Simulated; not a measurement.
DFT, PBE, plane waves, the program's default PAW files: W(110) slab of 12 layers, 1x1, O adatom, atoms displaced (W12O), unrelaxed, 13 atoms. Basis and mesh were picked for this test and aren't claimed converged.

cell: 3.17, 2.74, 36.22 Å; 90, 90, 54.7°
distance to the nearest atom: 2.13 to 2.74 Å
task: single point
k mesh: 10×10×1
hamiltonian.xc: pbe
kind of files: paw
scf.occupations.method: fermi_dirac
scf.occupations.width: 0.1 eV
output.forces: true
binding of workers (--pin): off
k-point pools (--kpoint-pools): 1
memory maximum (--max-ram): 8GiB
accuracy: medium (default)
basis.precision: auto (default)
basis.xc_grid: 2 (default)
scf.eigensolver.kind: auto (default)
scf.convergence.dr2_threshold: 1e-07 (default)
scf.lower_state_search: light (default)
k-points after symmetry: 52
bands at the start: 104
electrons: 174
plane waves at Γ: 5087
cutoff (eV): 420
FFT grid: 24×20×243
symmetry operations: 1

Settings of this run: scf.mixing.algorithm = broyden, scf.mixing.preconditioner = auto, scf.mixing.beta = 0.1; 4 threads.

```
iteration  dr2 (eV)     Hψ
---------  --------  -----
1            5.36e2  24005
2            4.36e2   6241
3            3.21e1  13183
4            3.51e1   6100
5            3.49e1   5439
6            2.86e1   5657
7            3.29e1   6035
8            3.29e1   6338
9            3.31e1   6268
10           3.42e1   6252
11           2.26e0  11819
12          8.12e-1   8667
13          5.15e-1   7487
14          5.22e-2   8018
15          6.82e-2   7369
16          1.01e-2   7461
17          2.93e-3   7889
18          1.36e-3   7922
19          2.17e-4   5550
20          1.71e-4   7676
21          2.94e-5   6703
22          6.92e-6   7700
23          4.08e-6   6056
24          1.82e-6   7637
25          1.11e-6   7551
26          2.79e-7   7697
27          2.04e-7   7405
28          4.55e-8  20428
```

It converged after 28 SCF iterations (all cycles of the run, searches included).

Problem. Which change of one setting makes this cycle converge in far fewer steps?

Solution. This is not unique; one that fits is scf.mixing.beta = 0.7 (10 SCF iterations (all cycles of the run, searches included)) or scf.mixing.beta = not set (11 SCF iterations (all cycles of the run, searches included)) or scf.mixing.beta = 1 (11 SCF iterations (all cycles of the run, searches included)), all else kept. The other changes of this size gave: scf.mixing.beta = 0.3 (15). The first change moves the result by: energy under 0.001 meV/atom, forces (largest component) 0.16 meV/Å. Counts are of single runs.

Keys are those of the program.
